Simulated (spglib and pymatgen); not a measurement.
Simulated powder pattern, Cu Kα1, λ = 1.54056 Å (kinematic, ideal powder, no thermal factors, no anomalous dispersion; the 14 strongest lines at most, above 1 %, up to 2θ = 90°):

```json
[
 {"2θ (°)": "27.82", "I/Imax (%)": "32"},
 {"2θ (°)": "31.73", "I/Imax (%)": "22"},
 {"2θ (°)": "33.31", "I/Imax (%)": "16"},
 {"2θ (°)": "33.55", "I/Imax (%)": "67"},
 {"2θ (°)": "34.62", "I/Imax (%)": "28"},
 {"2θ (°)": "36.01", "I/Imax (%)": "80"},
 {"2θ (°)": "37.43", "I/Imax (%)": "100"},
 {"2θ (°)": "44.12", "I/Imax (%)": "24"},
 {"2θ (°)": "46.84", "I/Imax (%)": "18"},
 {"2θ (°)": "48.36", "I/Imax (%)": "21"},
 {"2θ (°)": "62.47", "I/Imax (%)": "17"},
 {"2θ (°)": "62.55", "I/Imax (%)": "23"},
 {"2θ (°)": "64.19", "I/Imax (%)": "19"},
 {"2θ (°)": "74.41", "I/Imax (%)": "27"}
]
```

Question: Which structure gives this pattern?
(A) B4OsW, P-6m2 (No. 187), a = b = 2.9204 Å, c = 7.5235 Å, α = β = 90.00°, γ = 120.00°
(B) Gd(CoB)2, I4/mmm (No. 139), a = b = 3.5429 Å, c = 9.5613 Å, α = β = γ = 90.00°
(C) Gd(BOs)2, Fddd, origin choice 1 (No. 70), a = 6.6816 Å, b = 8.9654 Å, c = 9.8461 Å, α = β = γ = 90.00°
(D) GdB2Os, Pnma (No. 62), a = 5.9215 Å, b = 5.3381 Å, c = 6.4085 Å, α = β = γ = 90.00°

Answer: D, GdB2Os, Pnma (No. 62), a = 5.9215 Å, b = 5.3381 Å, c = 6.4085 Å, α = β = γ = 90.00°

Other candidates: Gd(BOs)2, DFT-relaxed, Materials Project mp-1079837; B4OsW, DFT-relaxed, Materials Project mp-1228631; Gd(CoB)2, DFT-relaxed, Materials Project mp-610530.

Coordinates from mp-1188331 of the Materials Project (computed, not measured). Worked out with spglib and pymatgen to 0.01 Å.
